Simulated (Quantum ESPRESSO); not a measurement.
```yaml
crystal:
  lattice:
    - [0.00000, 4.81292, 4.81292]
    - [4.81292, 0.00000, 4.81292]
    - [4.81292, 4.81292, 0.00000]
  atoms:
    - { symbol: Cs, position: [0.75000, 0.75000, 0.75000] }
    - { symbol: Cs, position: [0.25000, 0.25000, 0.25000] }
    - { symbol: Cs, position: [0.50000, 0.50000, 0.50000] }
    - { symbol: Sc, position: [0.00000, 0.00000, 0.00000] }
    - { symbol: F, position: [0.78990, 0.21010, 0.21010] }
    - { symbol: F, position: [0.21010, 0.78990, 0.78990] }
    - { symbol: F, position: [0.21010, 0.78990, 0.21010] }
    - { symbol: F, position: [0.78990, 0.21010, 0.78990] }
    - { symbol: F, position: [0.21010, 0.21010, 0.78990] }
    - { symbol: F, position: [0.78990, 0.78990, 0.21010] }
```
The geometry is a computed Materials Project entry, not a measured one. It is Cs3ScF6 in Fm-3m; whether this form has been observed was not checked. Stability against distortions was not tested. The run has no spin polarisation.

With PBE (a modified build of Quantum ESPRESSO; gradients by PAW reconstruction on its ground state; JTH PAW datasets, 22.5 Ha):

```tsv
quantity	PBE
Vzz F (a.u.)	0.125
```

Cores are frozen. Against all-electron runs on small test molecules, this scheme's |Vzz| missed by −6 to +4 % (−29 % in KF) on F.

**Question.** What does the LDA, on its own JTH datasets and the same geometry, give?

**Answer.** 
```json
[
 {"quantity": "Vzz F (a.u.)", "LDA": "0.109", "LDA − PBE": "-0.016"}
]
```

As single numbers, gradients under 0.02 a.u. lie near what cutoff and mesh leave (some 0.003 a.u. in our sweeps).
